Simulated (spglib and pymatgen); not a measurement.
# MgZnCu: one structure

```
MgZnCu
1.0
   -2.49753     2.52804     3.52943
    2.49753    -2.52804     3.52943
    2.49753     2.52804    -3.52943
Mg Zn Cu
2 2 2
Cartesian
  2.49753  -1.26402   2.63402
  0.00000   3.79205   0.89542
  1.24876   1.26402   1.76472
 -1.24876   1.26402   1.76472
  0.00000   0.00000   3.52943
  2.49753   0.00000   0.00000
```

Problem. Compute the reciprocal basis b1, b2, b3 (a_i·b_j = 2π δ_ij).

Solution. rows in 1/Å:
```
0.0000  1.2427  0.8901
1.2579  0.0000  0.8901
1.2579  1.2427  0.0000
```

Zone volume 2.783 Å⁻³.

Problem. How many irreducible k-points remain of a Γ-centred 6×6×6 mesh, with time reversal?

Solution. 46 of 216.

The structure is the DFT-relaxed one (GGA, GGA+U or r2SCAN) of Materials Project entry mp-1221951. Worked out with spglib and pymatgen to 0.01 Å.
